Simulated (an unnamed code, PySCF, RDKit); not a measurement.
Isomers of C2H2Cl2. Gas-phase values, no solvent. Strings in code marks are SMILES.

Quantity: electronic energy of isomers of C2H2Cl2 relative to `Cl/C=C\Cl`, in kJ/mol. The restricted reference of `Cl/C=C/Cl` and `Cl/C=C\Cl` is unstable towards unrestricted orbitals. Force-field values (RDKit) are differences of steric energies, which aren't made for comparing isomers with other bonds.

Level 1: frozen-core CCSD(T)/cc-pVTZ // r2SCAN-D4/def2-TZVP (unnamed code)
Level 2: PBE-D3(BJ)/def2-TZVP // r2SCAN-D4/def2-TZVP (PySCF)
Level 3: B3LYP/6-311+G** // r2SCAN-D4/def2-TZVP (PySCF)
Level 4: MMFF94, relaxed from the DFT geometry (RDKit)

```csv
species,level 1,level 2,level 3,level 4
`Cl/C=C/Cl`,1.16,2.79,0.92,-11.14
```
